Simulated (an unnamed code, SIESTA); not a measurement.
**One structure in several programs: PbO (P1, 8 atoms in the cell)**

Band-structure calculation.

```yaml
crystal:
  lattice:
    - [5.79079, 0.00000, 0.00000]
    - [0.00000, 5.95512, 0.00000]
    - [0.00000, 0.00000, 5.45170]
  atoms:
    - { symbol: Pb, position: [0.48740, 0.26743, 0.75707] }
    - { symbol: Pb, position: [0.51923, 0.71735, 0.25782] }
    - { symbol: Pb, position: [0.01842, 0.27367, 0.24349] }
    - { symbol: Pb, position: [0.96935, 0.72986, 0.74024] }
    - { symbol: O, position: [0.11507, 0.37564, 0.87730] }
    - { symbol: O, position: [0.88907, 0.61646, 0.35699] }
    - { symbol: O, position: [0.38629, 0.39548, 0.37111] }
    - { symbol: O, position: [0.61516, 0.62411, 0.87410] }
```

Shared settings, as the unnamed code writes them: kpoints.mp_grid.grid = 3 3 3; scf.occupations.method = fermi_dirac; scf.occupations.width = 0.01 eV. Potentials and cutoffs stand in the table.

| code | model | gap along the path (eV) | smallest direct gap (eV) | cutoff |
|---|---|---|---|---|
| unnamed code | PBEsol, PAW files made with PBE | 2.06 | 2.51 | default |
| SIESTA | GGA PBEsol, numerical atomic orbitals DZP, PseudoDojo PBEsol standard norm-conserving potentials (rewritten from UPF to PSML) | 2.01 | 2.44 | grid 300 Ry |

On the unnamed code's run: spin-orbit coupling is off.

The spread over the programs that give each value: gap along the path within 0.05 eV; smallest direct gap within 0.07 eV.

SIESTA uses small atom-centred bases, whose incompleteness enters pressures, forces and empty levels differently from a plane-wave cutoff.

The starting cell comes from a database of computed structures (which also holds hypothetical and non-ambient phases and stackings), without a prior relaxation at this level. Its atoms were displaced at random from the sites of space group no. 29.

Left out of this page: CP2K (unsound by tests on forces, stress, charge or solver warnings).

Keys are those of the unnamed code.
